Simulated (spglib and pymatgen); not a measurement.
ZrTl₂PbS₄ structure problem

```
ZrTl2PbS4
1.0
    7.77488    -4.13666     0.00000
    7.77488     4.13666     0.00000
   -2.21785     0.00000     6.45731
Zr Tl Pb S
2 4 2 8
Cartesian
  7.22042  -3.12219   1.61433
  6.11149   3.12219   4.84298
  3.30271  -1.04666   1.71287
 10.02920   1.04666   4.74444
 11.13813  -1.04666   1.51579
  2.19379   1.04666   4.94152
  7.22042   1.02895   1.61433
  6.11149  -1.02895   4.84298
  5.17753  -3.28219   3.21555
  8.15439   3.28219   3.24176
  9.26331  -3.28219   0.01311
  4.06860   3.28219   6.44420
  6.04661  -1.33250   0.23563
  7.28530   1.33250   6.22168
  8.39423  -1.33250   2.99303
  4.93769   1.33250   3.46428
```

Give the reciprocal lattice vectors (with 2π) and the volume of the Brillouin zone.

rows in 1/Å:
```
 0.4041  -0.7595   0.1388
 0.4041   0.7595   0.1388
 0.0000   0.0000   0.9730
```

Zone volume 0.5972 Å⁻³.

Reduce the Γ-centred 3×3×4 Monkhorst–Pack mesh by symmetry and time reversal: how many points are left?

14 of 36.

Coordinates from mp-1188093 of the Materials Project (computed, not measured). By spglib and pymatgen, symprec 0.01 Å.
